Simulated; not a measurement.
Spin states of Al(Me)2(OH2), started from a rough xTB geometry. Each multiplicity (2, 4) was relaxed separately from this start (or a copy with other small noise):

```xyz
12

Al     0.4121     0.7018     0.5898
C      1.7014     0.0408    -0.8649
H      1.6764    -1.0510    -0.9843
H      2.7252     0.2779    -0.5343
H      1.5936     0.4498    -1.8535
C     -0.8091    -0.6215     1.5298
H     -1.1436    -1.4597     0.9026
H     -1.7223    -0.1901     1.9776
H     -0.2948    -1.0698     2.3353
O     -1.1126     1.0697    -0.7973
H     -1.0396     1.1274    -1.7531
H     -1.9867     0.7248    -0.5477
```

Charge 0. Energies are electronic, without zero-point terms. Only these multiplicities were tried. The multiplicity alone is fixed; the spatial state is the one that the search reached.

Results with PBE0/def2-TZVP (unrestricted):

```json
[
 {"state": "doublet", "ΔE (kcal/mol)": "0.0", "<S²>": "0.75", "point group": "Cs", "bonding": "same bonds, pyramidal, angles summing to 308°", "Hessian": "minimum"},
 {"state": "quartet", "ΔE (kcal/mol)": "83.6", "<S²>": "3.76", "point group": "C1", "bonding": "complex of CH5AlO + CH3 (closest contact C···H 2.1 Å)", "Hessian": "minimum of the loosely bound pieces"}
]
```

- doublet: distances Al1–C2 1.988 Å, Al1–C6 1.988 Å, Al1–O10 2.081 Å; angles at Al1 95, 95, 117°.
- quartet: distances Al1–C2 1.990 Å, Al1–O10 2.027 Å; angles at Al1 107°.

quartet: Which piece holds the spin is not read from the run.
quartet: Distances between the pieces and their soft modes are only loosely converged.
